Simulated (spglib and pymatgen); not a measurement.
Ce(CoGe)2: tetragonal, a = 4.1437 Å, b = 4.1437 Å, c = 9.6250 Å, α = 90.00°, β = 90.00°, γ = 90.00°.

Problem. Give the spacings of the planes (031) and (3 -1 1) and the angle between them.

Solution. d(031) = 1.367 Å, d(3 -1 1) = 1.298 Å, angle between normals 106.9°; both lie in the zone [4 3 -9].

Problem. Compute d for (312) and (321) and their interplanar angle.

Solution. d(312) = 1.264 Å, d(321) = 1.141 Å, angle between normals 17.2°; both lie in the zone [-1 1 1].

Problem. Compute d for (-1 2 1) and (1 3 -1) and their interplanar angle.

Solution. d(-1 2 1) = 1.820 Å, d(1 3 -1) = 1.298 Å, angle between normals 48.5°; both lie in the zone [-1 0 -1].

The structure is the DFT-relaxed one (GGA, GGA+U or r2SCAN) of Materials Project entry mp-20933. Worked out with spglib and pymatgen to 0.01 Å.
